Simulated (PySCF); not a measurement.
B3LYP has the VWN-RPA correlation part, as in Gaussian. 

Cartesian coordinates (Å):
```xyz
5

Ti     0.1694     0.2610     0.0885
Br    -2.0831     0.7348     0.3932
Br     1.2634     1.5953    -1.4642
Br     1.3715    -0.1992     2.0206
H      0.1279    -1.2293    -0.6761
```
Charge 0, multiplicity 1.

### Question
Predict the total energy, HOMO–LUMO gap, charge on the central atom (meta-Löwdin), dipole moment, HOMO, LUMO and charge on the central atom (Mulliken) from B3LYP-D3(BJ)/def2-TZVP // TPSS-D3(BJ)/def2-SVP (PySCF).

### Answer

```json
{
  "total_energy": "-8572.8323 Ha",
  "HOMO–LUMO gap": "4.80 eV",
  "charge on the central atom (meta-Löwdin)": "1.05 e",
  "dipole_moment": "0.31 D",
  "HOMO": "-8.56 eV",
  "LUMO": "-3.76 eV",
  "charge on the central atom (Mulliken)": "0.88 e"
}
```
